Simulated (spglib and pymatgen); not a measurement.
Space group P-6m2 (No. 187); a = b = 4.130 Å, c = 8.698 Å, α = β = 90.00°, γ = 120.00°

```json
[
 {"atom": "La", "site": "2h", "symmetry": "3m.", "x": "0.3333", "y": "0.6667", "z": "0.2462"},
 {"atom": "Si", "site": "1f", "symmetry": "-6m2", "x": "0.6667", "y": "0.3333", "z": "0.5000"},
 {"atom": "Si", "site": "1a", "symmetry": "-6m2", "x": "0.0000", "y": "0.0000", "z": "0.0000"},
 {"atom": "Si", "site": "1b", "symmetry": "-6m2", "x": "0.0000", "y": "0.0000", "z": "0.5000"},
 {"atom": "Cu", "site": "1e", "symmetry": "-6m2", "x": "0.6667", "y": "0.3333", "z": "0.0000"}
]
```

Generate every atomic position in the conventional cell.

6 atoms, in fractional coordinates:

```csv
atom,x,y,z
La,0.3333,0.6667,0.2462
La,0.3333,0.6667,0.7538
Si,0.6667,0.3333,0.5000
Si,0.0000,0.0000,0.0000
Si,0.0000,0.0000,0.5000
Cu,0.6667,0.3333,0.0000
```

Coordinates from mp-1223228 of the Materials Project (computed, not measured). By spglib and pymatgen, symprec 0.01 Å.
